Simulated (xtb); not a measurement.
Si(F)2(Br)(Me) (CH3BrF2Si), SMILES C[Si](Br)(F)F. All values are semi-empirical tight-binding results from xtb (GFN2-xTB unless named), good for trends rather than for accurate numbers. The structure is a stationary point at GFN2-xTB.

```json
{
 "point_group_as_xtb_finds_it": "Cs",
 "orbital_gap": "6.95 eV",
 "zero_point_energy": "27.3 kcal/mol",
 "G − E(el) at 298.15 K (modified RRHO)": "6.6 kcal/mol",
 "static polarisability (D4 model)": "70.6 bohr³",
 "solvation energy, GFN2-xTB/ALPB(water)": "-0.3 kcal/mol",
 "solvation energy, GFN2-xTB/ALPB(octanol)": "-2.7 kcal/mol"
}
```
